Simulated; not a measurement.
# Mn$_{2}$Si structure problem

Here is the system:

```
CELL_PARAMETERS angstrom
      3.47035     0.00000     0.00000
      0.00000     3.47035     0.00000
      0.00000     0.00000     6.09899
ATOMIC_POSITIONS crystal
  Mn 0.00000 0.00000 0.00000
  Mn 0.50000 0.50000 0.00000
  Mn 0.50000 0.00000 0.34004
  Mn 0.00000 0.50000 0.65996
  Si 0.50000 0.00000 0.72451
  Si 0.00000 0.50000 0.27549
```

Question: Determine the space group and list the independent atoms.

Answer: Tetragonal, point group 4/mmm, Pearson symbol tP6; the primitive cell holds 6 atoms. Sites, in one of the equivalent choices of origin:

Space group P4/nmm, origin choice 1 (No. 129); a = 3.470 Å, b = 3.470 Å, c = 6.099 Å, α = 90.00°, β = 90.00°, γ = 90.00°

```csv
atom,site,symmetry,x,y,z
Mn,2a,-4m2,0.0000,0.0000,0.0000
Mn,2c,4mm,0.5000,0.0000,0.3400
Si,2c,4mm,0.0000,0.5000,0.2755
```

Cell and atoms are relaxed ones (PBE, magnetic, in a state not proven the lowest, no dispersion term). This is a model phase: the elements were set into a structure type, and it need not exist. By spglib and pymatgen, symprec 0.01 Å.
